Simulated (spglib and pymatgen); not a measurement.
Simulated powder pattern, Cu Kα, λ = 1.54184 Å (kinematic, ideal powder, no thermal factors, no anomalous dispersion; the 14 strongest lines at most, above 1 %, up to 2θ = 90°):

| 2θ (°) | I/Imax (%) |
|---|---|
| 24.82 | 17 |
| 35.39 | 100 |
| 43.71 | 5.3 |
| 50.92 | 18 |
| 57.45 | 7.4 |
| 63.54 | 37 |
| 74.88 | 12 |
| 80.31 | 3.7 |
| 85.64 | 17 |

Pick the candidate that matches the pattern.
(A) YAu2, I4/mmm (No. 139), a = b = 3.7228 Å, c = 9.0312 Å, α = β = γ = 90.00°
(B) YAu, Cmcm (No. 63), a = 3.7460 Å, b = 10.9440 Å, c = 4.6412 Å, α = β = γ = 90.00°
(C) YAu, Pm-3m (No. 221), a = b = c = 3.5867 Å, α = β = γ = 90.00°
(D) YGe3, Cmcm (No. 63), a = 4.0239 Å, b = 21.0726 Å, c = 3.8946 Å, α = β = γ = 90.00°

C, YAu, Pm-3m (No. 221), a = b = c = 3.5867 Å, α = β = γ = 90.00°

Other candidates: YGe3, DFT-relaxed, Materials Project mp-29772; YAu, DFT-relaxed, Materials Project mp-1066254; YAu2, DFT-relaxed, Materials Project mp-1018113.

Coordinates from mp-11261 of the Materials Project (computed, not measured). (spglib and pymatgen; tolerance 0.01 Å.)
